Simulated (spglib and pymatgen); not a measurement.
**La(CuO$_{2}$)$_{2}$: a form to analyse**

```cif
data_Cu8La4O16
_chemical_formula_sum 'La4 Cu8 O16'
_space_group_name_H-M_alt 'C2/c'
_space_group_IT_number 15
_space_group_name_Hall '-C 2yc'
_cell_length_a 8.21790
_cell_length_b 9.74906
_cell_length_c 5.83041
_cell_angle_alpha 90.000
_cell_angle_beta 134.036
_cell_angle_gamma 90.000
loop_
_space_group_symop_operation_xyz
  'x, y, z'
  '-x, -y, -z'
  '-x, y, -z+1/2'
  'x, -y, z+1/2'
  'x+1/2, y+1/2, z'
  '-x+1/2, -y+1/2, -z'
  '-x+1/2, y+1/2, -z+1/2'
  'x+1/2, -y+1/2, z+1/2'
loop_
_atom_site_label
_atom_site_type_symbol
_atom_site_symmetry_multiplicity
_atom_site_Wyckoff_symbol
_atom_site_fract_x
_atom_site_fract_y
_atom_site_fract_z
_atom_site_occupancy
La1 La 4 e 0.00000 0.12460 0.25000 1
Cu1 Cu 4 c 0.25000 0.25000 0.00000 1
Cu2 Cu 4 b 0.00000 0.50000 0.00000 1
O1 O 8 f 0.14836 0.32429 0.17457 1
O2 O 8 f 0.22479 0.07757 0.11074 1
```

Problem. Which lines does a powder of this crystal give with Cu Kα radiation (λ = 1.54184 Å)?

Solution. Simulated powder pattern, Cu Kα, λ = 1.54184 Å (kinematic, ideal powder, no thermal factors, no anomalous dispersion; the 30 strongest lines at most, above 1 %, up to 2θ = 90°):

```tsv
2θ (°)	d (Å)	I/Imax (%)	hkl
28.08	3.178	69	(021)
28.41	3.142	69	(-2 2 1)
30.26	2.954	15	(200)
30.67	2.915	16	(-2 0 2)
31.42	2.847	65	(130)
31.52	2.838	64	(-1 3 1)
35.01	2.563	100	(111)
35.29	2.544	46	(-1 1 2)
35.54	2.526	38	(220)
35.56	2.525	45	(-3 1 1)
35.83	2.506	94	(-3 1 2)
35.90	2.502	33	(-2 2 2)
48.42	1.880	14	(240)
48.70	1.870	14	(-2 4 2)
49.21	1.852	29	(150)
49.28	1.849	28	(-1 5 1)
52.22	1.752	11	(221)
52.75	1.735	22	(-2 2 3)
52.82	1.733	21	(-4 2 1)
53.35	1.717	9.3	(-4 2 3)
54.48	1.684	24	(330)
55.07	1.668	23	(-3 3 3)
56.68	1.624	18	(112)
56.99	1.616	11	(-1 1 3)
57.81	1.595	9.8	(-5 1 2)
58.04	1.589	40	(042)
58.12	1.587	16	(-5 1 3)
58.79	1.571	39	(-4 4 2)
62.93	1.477	15	(400)+(-2 4 3)
63.88	1.457	14	(-4 0 4)
```

Structure: Materials Project mp-9416, relaxed with DFT. By spglib and pymatgen, symprec 0.01 Å.
